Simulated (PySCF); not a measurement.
Gas-phase reaction: C₄H₈ (isobutene) + 2 C₂H₆ = 4 C₂H₅

Method: PySCF energies plus ideal-gas RRHO corrections (1 bar). Table values come from the NASA 1993 polynomials. S°(298 K) at PBE0/def2-TZVP differs from the NASA 1993 table for C₂H₅ (+9 J/mol/K); whether the harmonic model or the table's entry is off was not settled. † marks an energy on the PBE0/def2-TZVP geometry and frequencies; other levels use their own. Open shells (unrestricted): C₂H₅ (multiplicity 2); the rest are closed-shell singlets. B3LYP is the form with VWN-RPA correlation. The harmonic model lacks anharmonicity and excited electronic states, which grow with temperature; levels with a mode under 35 cm⁻¹ are left out. Internal rotation in C₄H₈ (isobutene), C₂H₆, C₂H₅ is treated as a harmonic vibration of one conformer, which makes the entropy rough. The table's entry may be an old estimate for C₂H₅ (not checked at source).

ΔH° and ΔS° at 298 K: table 659 kJ, 237 J/K; B3LYP/def2-TZVP† 613 kJ, 280 J/K; HF/def2-TZVP† 423 kJ, 280 J/K; PBE/def2-SVP 648 kJ, 279 J/K.

Question: With the heat capacities included, give log10 K at 500, 800, 1200, 2000, 2500 K for each.

Answer: 
| T (K) | table | B3LYP/def2-TZVP† | HF/def2-TZVP† | PBE/def2-SVP |
|---|---|---|---|---|
| 500 | -56.5 | -49.2 | -29.4 | -53.0 |
| 800 | -30.6 | -25.0 | -12.6 | -27.3 |
| 1200 | -16.3 | -11.4 | -3.2 | -13.1 |
| 2000 | -5.0 | -0.7 | 4.3 | -1.7 |
| 2500 | -1.6 | 2.5 | 6.5 | 1.7 |
Ten kJ in ΔG° is worth 1.04 decades in K at 500 K and 0.21 at 2500 K. Holding ΔH° and ΔS° at their 298 K values would give -1.4 (table), 1.8 (B3LYP/def2-TZVP†), 5.8 (HF/def2-TZVP†) at 2500 K.
